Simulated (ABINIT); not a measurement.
Input and output of a self-consistent single point for MgBr2 (P-3m1, 3 atoms in the cell) (ABINIT).

Level of theory: LDA (PW92), norm-conserving pseudopotentials (PseudoDojo nc-sr-04 LDA standard) (plane waves; ABINIT 10.0.3).

The change in words: lattice scaled by 0.98. Reference geometry:
```
MgBr2
1.0
    3.76142     0.00000     0.00000
   -1.88071     3.25748     0.00000
    0.00000     0.00000     6.24251
Mg Br
1 2
Direct
  0.00000   0.00000   0.00000
  0.33333   0.66667   0.23348
  0.66667   0.33333   0.76652
```

Reference input (self-consistent single point, DFT, LDA (PW92), plane waves, norm-conserving pseudopotentials (PseudoDojo nc-sr-04 LDA standard)): pseudos = [Mg.upf, Br.upf]; ecut = 42 Ha; occopt = 1; ngkpt = 10 10 6; nshiftk = 1; shiftk = 0 0 0; potentials = PseudoDojo nc-sr-04 LDA standard; nband = 15; kptopt = 1; nstep = 60; tolvrs = 1e-10. This run's input differs from it in these lines:

```diff
@@ -3,6 +3,6 @@
 pseudos "Mg.upf, Br.upf"
-acell 7.1080513045 7.1080513045 11.7966380097
+acell 6.9658902883 6.9658902883 11.5607057030
 rprim
-         1.0000000000   -0.0000000519    0.0000000000
-        -0.4999999550    0.8660254297    0.0000000000
+         1.0000000000   -0.0000000297    0.0000000000
+        -0.4999999743    0.8660254186    0.0000000000
          0.0000000000    0.0000000000    1.0000000000
@@ -14,4 +14,4 @@
          0.0000000000    0.0000000000    0.0000000000
-         0.0000002131    4.1038353341    2.7542790425
-         3.5540257588    2.0519174825    9.0423589672
+         0.0000001194    4.0217586331    2.6991935675
+         3.4829452039    2.0108792132    8.8615121355
 ecut 42 Ha
```

Output, abridged:

```
--- !BeginCycle
solver: {iscf: 7, nstep: 60, nline: 4, wfoptalg: 0, }
tolerances: {tolvrs: 1.00E-10, }
...

     iter   Etot(hartree)      deltaE(h)  residm     vres2
 ETOT  1  -90.964086864752    -9.096E+01 2.161E-01 5.827E+01
 ETOT  2  -91.009151188101    -4.506E-02 1.100E-02 2.157E+00
 ETOT  3  -91.009406902052    -2.557E-04 1.535E-03 7.086E-02
 ETOT  4  -91.009411462981    -4.561E-06 5.320E-04 4.065E-03
 ETOT  5  -91.009411743728    -2.807E-07 3.103E-04 1.639E-04
 ETOT  6  -91.009411769899    -2.617E-08 1.271E-04 1.185E-05
 ETOT  7  -91.009411770859    -9.601E-10 3.874E-04 2.791E-06
 ETOT  8  -91.009411770930    -7.118E-11 2.589E-04 7.482E-08
 ETOT  9  -91.009411770934    -4.519E-12 3.731E-04 7.380E-09
 ETOT 10  -91.009411770935    -3.553E-13 3.017E-04 2.105E-11
 At SCF step   10       vres2   =  2.10E-11 < tolvrs=  1.00E-10 =>converged.

 Cartesian components of stress tensor (hartree/bohr^3)
  sigma(1 1)= -1.34509571E-04  sigma(3 2)=  0.00000000E+00
  sigma(2 2)= -1.34509571E-04  sigma(3 1)=  0.00000000E+00
  sigma(3 3)= -1.37916079E-04  sigma(2 1)=  6.98670697E-14

 ----iterations are completed or convergence reached----

 reduced coordinates (array xred) for    3 atoms
       0.000000000000      0.000000000000      0.000000000000
       0.333333333333      0.666666666667      0.233479999997
       0.666666666667      0.333333333333      0.766520000003
 cartesian forces (eV/Angstrom) at end:
    1      0.00000000000000    -0.00000000000000    -0.00000000000000
    2      0.00000000000000     0.00000000000000     0.69048086622670
   [... lines left out ...]
 Fermi (or HOMO) energy (hartree) =   0.06818   Average Vxc (hartree)=  -0.34734
   [... lines left out ...]
total_energy        : -9.10094117709347E+01
total_energy_eV     : -2.47649203857171E+03
band_energy         : -1.55919830528984E+01
...

-Cartesian components of stress tensor (GPa)         [Pressure=  3.9908E+00 GPa]
- sigma(1 1)= -3.95740755E+00  sigma(3 2)=  0.00000000E+00
- sigma(2 2)= -3.95740754E+00  sigma(3 1)=  0.00000000E+00
- sigma(3 3)= -4.05763044E+00  sigma(2 1)=  2.05555981E-09

 Calculation completed.
```

The run converged in 10 iterations. Against the reference run the free energy goes up by 21.9 meV/atom, the pressure goes from 0.83 to 3.99 GPa, the largest force goes from 0.275 to 0.690 eV/Å and the gap on the mesh goes from 4.321 to 4.602 eV.

The starting cell comes from a database of computed structures (which also holds hypothetical and non-ambient phases and stackings), without a prior relaxation at this level. Its lattice was rescaled by a random factor within 2.5 % of one. For this run, on top of that: lattice scaled by 0.98. With a pressure of about 4 GPa the cell is away from its equilibrium volume at this level.

Cost on one core of a shared machine: roughly 4 min.
